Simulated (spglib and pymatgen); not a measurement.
**MnCrF$_{5}$: one structure**

Space group C2/c (No. 15); a = 8.607 Å, b = 6.271 Å, c = 7.353 Å, α = 90.00°, β = 115.40°, γ = 90.00°

```
atom  site  symmetry       x       y       z
----  ----  --------  ------  ------  ------
Mn      4e         2  0.0000  0.5387  0.2500
Cr      4a        -1  0.0000  0.0000  0.0000
F       8f         1  0.2418  0.0327  0.1287
F       4e         2  0.0000  0.0939  0.7500
F       8f         1  0.0181  0.3000  0.4649
```

With the formal charges Mn +2, Cr +3, F -1, give the electrostatic site potentials and the Ewald energy per formula unit.

Ewald energy -99.71 eV per MnCrF5 (-9621 kJ/mol). Potentials: Mn (4e) -21.31 V, Cr (4a) -30.48 V, F (8f at 0.242, 0.033, 0.129) 12.33 V, F (4e) 15.38 V, F (8f at 0.018, 0.300, 0.465) 12.66 V (zero of potential: the cell average). This is the point-charge term alone, without repulsion, polarisation or covalency.

The structure is the DFT-relaxed one (GGA, GGA+U or r2SCAN) of Materials Project entry mp-555156. (spglib and pymatgen; tolerance 0.01 Å.)
